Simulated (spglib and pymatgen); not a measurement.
```cif
data_Cl4In4
_chemical_formula_sum 'In4 Cl4'
_space_group_name_H-M_alt 'Cmc21'
_space_group_IT_number 36
_space_group_name_Hall 'C 2c -2'
_cell_length_a 4.41144
_cell_length_b 12.43988
_cell_length_c 4.54415
_cell_angle_alpha 90.000
_cell_angle_beta 90.000
_cell_angle_gamma 90.000
loop_
_space_group_symop_operation_xyz
  'x, y, z'
  '-x, -y, z+1/2'
  '-x, y, z'
  'x, -y, z+1/2'
  'x+1/2, y+1/2, z'
  '-x+1/2, -y+1/2, z+1/2'
  '-x+1/2, y+1/2, z'
  'x+1/2, -y+1/2, z+1/2'
loop_
_atom_site_label
_atom_site_type_symbol
_atom_site_symmetry_multiplicity
_atom_site_Wyckoff_symbol
_atom_site_fract_x
_atom_site_fract_y
_atom_site_fract_z
_atom_site_occupancy
In1 In 4 a 0.00000 0.61362 0.25010 1
Cl1 Cl 4 a 0.00000 0.15554 0.76590 1
```

Q: List the strongest reflections for Co Kα radiation (λ = 1.79026 Å).

A: Simulated powder pattern, Co Kα, λ = 1.79026 Å (kinematic, ideal powder, no thermal factors, no anomalous dispersion; the 30 strongest lines at most, above 1 %, up to 2θ = 90°):

```tsv
2θ (°)	I/Imax (%)	hkl
24.87	43	(110)
28.24	46	(021)
33.46	44	(040)
33.93	100	(111)
34.47	3.1	(130)
40.83	8.8	(041)
41.68	56	(131)
46.40	21	(002)
47.89	19	(200)
48.79	20	(150)
53.35	12	(112)
54.47	15	(151)
56.52	15	(221)
56.66	8.8	(061)
58.41	17	(042)
59.67	16	(240)
64.70	4.3	(241)
68.89	13	(202)
69.61	14	(152)
70.57	9.6	(171)
74.92	3.4	(023)
74.95	4.1	(081)
77.28	7.2	(261)
77.95	8.5	(113)
78.78	14	(242)
80.16	8.1	(311)
82.76	7.7	(133)
84.95	7.3	(331)
85.48	6.6	(190)
90.00	3.7	(350)
```

Coordinates from mp-571636 of the Materials Project (computed, not measured). Worked out with spglib and pymatgen to 0.01 Å.
